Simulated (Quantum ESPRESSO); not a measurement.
Input and output of a self-consistent single point for YAl6Cu6 (P1, 13 atoms in the cell) (Quantum ESPRESSO)

Computed with PBEsol, PSlibrary PAW (PBE) pseudopotentials (plane waves; Quantum ESPRESSO).

The input file:

```fortran
&control
  calculation = 'scf',
  prefix = 'Y(AlCu)6',
  outdir = './out',
  pseudo_dir = './',
  tprnfor = .true.,
  tstress = .true.,
/
&system
  ibrav = 0,
  nat = 13,
  ntyp = 3,
  ecutwfc = 50,
  ecutrho = 350,
  occupations = 'smearing',
  smearing = 'gaussian',
  degauss = 0.019992,
  input_dft = 'pbesol',
/
&electrons
  conv_thr = 1.0d-9,
  mixing_beta = 0.7,
/
ATOMIC_SPECIES
Y     88.9058  Y.pbe-spn-kjpaw_psl.1.0.0.UPF
Al    26.9815  Al.pbe-n-kjpaw_psl.1.0.0.UPF
Cu    63.5460  Cu.pbe-dn-kjpaw_psl.1.0.0.UPF
CELL_PARAMETERS angstrom
  -2.4923700000     4.2724650000     4.3419000000
   2.4923700000    -4.2724650000     4.3419000000
   2.4923700000     4.2724650000    -4.3419000000
ATOMIC_POSITIONS crystal
Y    -0.0101320000   -0.0063820000   -0.0106550000
Al    0.3549940000    0.3496840000   -0.0051310000
Al    0.6593320000    0.6615690000    0.0137950000
Al    0.6546390000    0.0030690000    0.6564470000
Al    0.3455210000   -0.0121240000    0.3522490000
Al    0.8023520000    0.2978460000    0.5091100000
Al    0.1980820000    0.6978470000    0.4923300000
Cu    0.4966380000   -0.0159850000   -0.0210970000
Cu    0.0030760000    0.5044560000   -0.0004890000
Cu    0.5051530000    0.5084560000    0.5049900000
Cu    0.0049380000    0.0001370000    0.4946490000
Cu    0.2273400000    0.5054700000    0.7321100000
Cu    0.7580680000    0.5059580000    0.2816920000
K_POINTS automatic
4 5 5  0 0 0
```

Output, abridged:

```
     file Y.pbe-spn-kjpaw_psl.1.0.0.UPF: wavefunction(s)  4S 4P renormalized
     file Al.pbe-n-kjpaw_psl.1.0.0.UPF: wavefunction(s)  3S 3P renormalized
     file Cu.pbe-dn-kjpaw_psl.1.0.0.UPF: wavefunction(s)  4S 3D renormalized
     G-vector sticks info
     --------------------
     sticks:   dense  smooth     PW     G-vecs:    dense   smooth      PW
     Sum        4267    2423    727               137921    59477    9693

     bravais-lattice index     =            0
     lattice parameter (alat)  =      12.4375  a.u.
     unit-cell volume          =    1248.0369 (a.u.)^3
     number of atoms/cell      =           13
     number of atomic types    =            3
     number of electrons       =        95.00
     number of Kohn-Sham states=           58
     kinetic-energy cutoff     =      50.0000  Ry
     charge density cutoff     =     350.0000  Ry
     scf convergence threshold =      1.0E-09
     mixing beta               =       0.7000
     number of iterations used =            8  plain     mixing
     Exchange-correlation= PBESOL
                           (   1   4  10   8   0   0   0)

     crystal axes: (cart. coord. in units of alat)
               a(1) = (  -0.378685   0.649149   0.659699 )
               a(2) = (   0.378685  -0.649149   0.659699 )
               a(3) = (   0.378685   0.649149  -0.659699 )

     reciprocal axes: (cart. coord. in units 2 pi/alat)
               b(1) = (  0.000000  0.770239  0.757921 )
               b(2) = (  1.320357  0.000000  0.757921 )
               b(3) = (  1.320357  0.770239  0.000000 )

     ./Y.pbe-spn-kjpaw_psl.1.0.0.UPF
     Pseudo is Projector augmented-wave + core cor, Zval = 11.0
     Shape of augmentation charge: PSQ
     Using radial grid of 1223 points,  6 beta functions with:
     Q(r) pseudized with 0 coefficients

     ./Al.pbe-n-kjpaw_psl.1.0.0.UPF
     Pseudo is Projector augmented-wave + core cor, Zval =  3.0
     Shape of augmentation charge: PSQ
     Using radial grid of 1135 points,  6 beta functions with:
     Q(r) pseudized with 0 coefficients

     ./Cu.pbe-dn-kjpaw_psl.1.0.0.UPF
     Pseudo is Projector augmented-wave + core cor, Zval = 11.0
     Shape of augmentation charge: PSQ
     Using radial grid of 1199 points,  6 beta functions with:
     Q(r) pseudized with 0 coefficients

     atomic species   valence    mass     pseudopotential
     Y                11.00    88.90580     Y ( 1.00)
     Al                3.00    26.98150     Al( 1.00)
     Cu               11.00    63.54600     Cu( 1.00)

     No symmetry found

   Cartesian axes

     site n.     atom                  positions (alat units)
         1        Y      tau(   1) = (  -0.0026148  -0.0093510  -0.0038652  )
         2        Al     tau(   2) = (  -0.0039539   0.0001162   0.4682603  )
         3        Al     tau(   3) = (   0.0060711   0.0075029   0.8622965  )
         4        Al     tau(   4) = (   0.0018468   0.8490982   0.0008319  )
         5        Al     tau(   5) = (  -0.0020434   0.4608271  -0.0124366  )
         6        Al     tau(   6) = (   0.0017435   0.6579880   0.3899402  )
         7        Al     tau(   7) = (   0.3756918  -0.0048264   0.2662538  )
         8        Cu     tau(   8) = (  -0.2021119   0.3190737   0.3310040  )
         9        Cu     tau(   9) = (   0.1896801  -0.3257878   0.3351409  )
        10        Cu     tau(  10) = (   0.1924831   0.3256697   0.3355354  )
        11        Cu     tau(  11) = (   0.1854983   0.3242176  -0.3229715  )
        12        Cu     tau(  12) = (   0.3825631   0.2947007   0.0004618  )
        13        Cu     tau(  13) = (   0.0112023   0.3465171   0.6480447  )

     number of k points=   173  Gaussian smearing, width (Ry)=  0.0200

     Number of k-points >= 100: set verbosity='high' to print them.

     Dense  grid:   137921 G-vectors     FFT dimensions: (  75,  75,  75)

     Smooth grid:    59477 G-vectors     FFT dimensions: (  60,  60,  60)

     Initial potential from superposition of free atoms

     starting charge      94.9813, renormalised to      95.0000

     Self-consistent Calculation

     iteration #  1     ecut=    50.00 Ry     beta= 0.70
     Davidson diagonalization with overlap
     ethr =  1.00E-02,  avg # of iterations =  2.9

     total energy              =   -1771.99338109 Ry
     estimated scf accuracy    <       1.23080872 Ry

     iteration #  2     ecut=    50.00 Ry     beta= 0.70
     Davidson diagonalization with overlap
     ethr =  1.30E-03,  avg # of iterations =  3.2

     total energy              =   -1772.11268578 Ry
     estimated scf accuracy    <       6.09764934 Ry

     iteration #  3     ecut=    50.00 Ry     beta= 0.70
     Davidson diagonalization with overlap
     ethr =  1.30E-03,  avg # of iterations =  2.0

     total energy              =   -1772.79441261 Ry
     estimated scf accuracy    <       0.10165753 Ry

   [... 12 blocks of this kind left out ...]

     iteration # 16     ecut=    50.00 Ry     beta= 0.70
     Davidson diagonalization with overlap
     ethr =  5.53E-11,  avg # of iterations =  2.0

     total energy              =   -1772.84593492 Ry
     estimated scf accuracy    <       0.00000009 Ry

     iteration # 17     ecut=    50.00 Ry     beta= 0.70
     Davidson diagonalization with overlap
     ethr =  5.53E-11,  avg # of iterations =  2.0

     End of self-consistent calculation

     Number of k-points >= 100: set verbosity='high' to print the bands.

     the Fermi energy is    10.8783 ev

!    total energy              =   -1772.84593493 Ry
     estimated scf accuracy    <          7.8E-10 Ry
     smearing contrib. (-TS)   =      -0.00800971 Ry
     internal energy E=F+TS    =   -1772.83792522 Ry

     The total energy is F=E-TS. E is the sum of the following terms:
     one-electron contribution =    -353.06392559 Ry
     hartree contribution      =     286.21025684 Ry
     xc contribution           =    -298.45877537 Ry
     ewald contribution        =    -482.05673096 Ry
     one-center paw contrib.   =    -925.46875014 Ry

     convergence has been achieved in  17 iterations

     Forces acting on atoms (cartesian axes, Ry/au):

     atom    1 type  1   force =     0.00586205    0.02816250    0.01240039
     atom    2 type  2   force =     0.00209488   -0.00292662   -0.01810198
     atom    3 type  2   force =    -0.00618861   -0.01190190   -0.00375950
     atom    4 type  2   force =     0.00233859    0.00416943    0.00417433
     atom    5 type  2   force =     0.00178721   -0.03287837    0.02687618
     atom    6 type  2   force =    -0.00410432   -0.02795313    0.00297540
     atom    7 type  2   force =    -0.00105716    0.00594015   -0.01010425
     atom    8 type  3   force =     0.03695221    0.01286047   -0.00066552
     atom    9 type  3   force =    -0.00070758    0.00641972   -0.01575769
     atom   10 type  3   force =    -0.01617877    0.00291007   -0.02313256
     atom   11 type  3   force =     0.00799154    0.00386172   -0.00970629
     atom   12 type  3   force =    -0.00907806    0.00510065    0.00700456
     atom   13 type  3   force =    -0.01971198    0.00623530    0.02779693

     Total force =     0.092009     Total SCF correction =     0.000100

          total   stress  (Ry/bohr**3)                   (kbar)     P=       -4.04
   0.00007668   0.00000473   0.00000327           11.28        0.70        0.48
   0.00000473  -0.00007479   0.00000311            0.70      -11.00        0.46
   0.00000327   0.00000311  -0.00008436            0.48        0.46      -12.41

   JOB DONE.
```

The run converged in 17 iterations.

The starting cell comes from a database of computed structures (which also holds hypothetical and non-ambient phases and stackings), without a prior relaxation at this level. Its atoms were displaced at random from the sites of space group no. 71. Spin polarisation is off. Forces in this geometry exceed 1 eV/Å.

Cost on one core of a shared machine: roughly 50 min.
